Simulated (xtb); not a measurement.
C3H8O, charge +1, doublet, geometry from GFN2-xTB (a state made from the parent by changing its charge; the spin is typed, not shown lowest); xtb with GFN2-xTB.

Here is a job for xtb.
```
$ xtb mol.xyz --gfn 2 --chrg 1 --uhf 1 --ohess --json

# file mol.xyz
12

C     -1.11686068     0.91448982    -0.18267305
C     -0.00600462    -0.10553909    -0.23022074
C      1.42178445     0.38014405     0.02525684
O     -0.23004934    -1.29325109     0.38519967
H     -0.85733112     1.80854267    -0.74313154
H     -1.30269267     1.20090080     0.85824662
H     -2.06150487     0.52287621    -0.56590955
H      0.10248991    -0.34324818    -1.33571515
H      1.48797609     0.65481127     1.08373012
H      2.15372029    -0.41439145    -0.12331973
H      1.67146351     1.23495232    -0.59517657
H     -1.14724139    -1.45300350     0.66550005
```

The log (banner, timings and long lists left out):

```
   ID    Z sym.   atoms
    1    6 C      1-3
    2    8 O      4
    3    1 H      5-12

           -------------------------------------------------
          |                Calculation Setup                |
           -------------------------------------------------

           -------------------------------------------------
          |                 G F N 2 - x T B                 |
           -------------------------------------------------

          ...................................................
          :                      SETUP                      :
          :.................................................:
          :  # basis functions                  24          :
          :  # atomic orbitals                  24          :
          :  # shells                           16          :
          :  # electrons                        25          :
          :  max. iterations                   250          :
          :  Hamiltonian                  GFN2-xTB          :
          :  restarted?                      false          :
          :  GBSA solvation                  false          :
          :  PC potential                    false          :
          :  electronic temp.          300.0000000     K    :
          :  accuracy                    1.0000000          :
          :  -> integral cutoff          0.2500000E+02      :
          :  -> integral neglect         0.1000000E-07      :
          :  -> SCF convergence          0.1000000E-05 Eh   :
          :  -> wf. convergence          0.1000000E-03 e    :
          :  Broyden damping             0.4000000          :
          :  net charge                          1          :
          :  unpaired electrons                  1          :
          ...................................................

 iter      E             dE          RMSdq      gap      omega  full diag
   1    -14.1803375 -0.141803E+02  0.277E+00   11.84       0.0  T
   2    -14.2064648 -0.261273E-01  0.194E+00   11.89       1.0  T
   3    -14.2092641 -0.279924E-02  0.951E-01   11.91       1.0  T
   4    -14.2102385 -0.974445E-03  0.212E-01   11.90       1.0  T
   5    -14.2103463 -0.107784E-03  0.797E-02   11.90       1.0  T
   6    -14.2103657 -0.193759E-04  0.400E-02   11.90       1.0  T
   7    -14.2103685 -0.279622E-05  0.124E-02   11.90       2.3  T
   8    -14.2103689 -0.429555E-06  0.351E-03   11.90       8.2  T
   9    -14.2103689 -0.483295E-07  0.128E-03   11.90      22.5  T
[...]
         :: total energy             -14.042681895471 Eh    ::
 * total energy  :   -14.0426819 Eh     change       -0.1372591E-10 Eh
   *** GEOMETRY OPTIMIZATION CONVERGED AFTER 1 ITERATIONS ***
         :: total energy             -14.042681895485 Eh    ::
[...]
          :  rotor cutoff                   50.0000000 cm⁻¹ :
          :  imag. cutoff                  -20.0000000 cm⁻¹ :
          :.................................................:

    mode    ω/cm⁻¹     T·S(HO)/kcal·mol⁻¹    T·S(FR)/kcal·mol⁻¹   T·S(vib)
   ------------------------------------------------------------------------
       1    128.15    -0.88658 ( 97.74%)    -0.77722 (  2.26%)    -0.88410
       2    188.89    -0.66748 ( 99.51%)    -0.66246 (  0.49%)    -0.66745
   ------------------------------------------------------------------------

   temp. (K)  partition function   enthalpy   heat capacity  entropy
                                   cal/mol     cal/K/mol   cal/K/mol   J/K/mol
 298.15  VIB   8.25                 1901.467     14.342     10.563
         ROT  0.479E+05              888.752      2.981     24.399
         INT  0.396E+06             2790.219     17.323     34.963
         TR   0.451E+27             1481.254      4.968     38.183
         TOT                        4271.4731    22.2913    73.1453   306.0398

       T/K    H(0)-H(T)+PV         H(T)/Eh          T*S/Eh         G(T)/Eh
   ------------------------------------------------------------------------
    298.15    0.680703E-02    0.107189E+00    0.347537E-01    0.724348E-01
   ------------------------------------------------------------------------

         :::::::::::::::::::::::::::::::::::::::::::::::::::::
         ::                  THERMODYNAMIC                  ::
         :::::::::::::::::::::::::::::::::::::::::::::::::::::
         :: total free energy         -13.970247050330 Eh   ::
         ::.................................................::
         :: total energy              -14.042681895485 Eh   ::
         :: zero point energy           0.100381494473 Eh   ::
         :: G(RRHO) w/o ZPVE           -0.027946649318 Eh   ::
         :: G(RRHO) contrib.            0.072434845155 Eh   ::
         :::::::::::::::::::::::::::::::::::::::::::::::::::::

optimized geometry written to: xtbopt.xyz

           -------------------------------------------------
          | TOTAL ENERGY              -14.042681895485 Eh   |
          | TOTAL ENTHALPY            -13.935493375405 Eh   |
          | TOTAL FREE ENERGY         -13.970247050330 Eh   |
          | GRADIENT NORM               0.000094744032 Eh/α |
          | HOMO-LUMO GAP              11.903630202514 eV   |
           -------------------------------------------------

normal termination of xtb
```
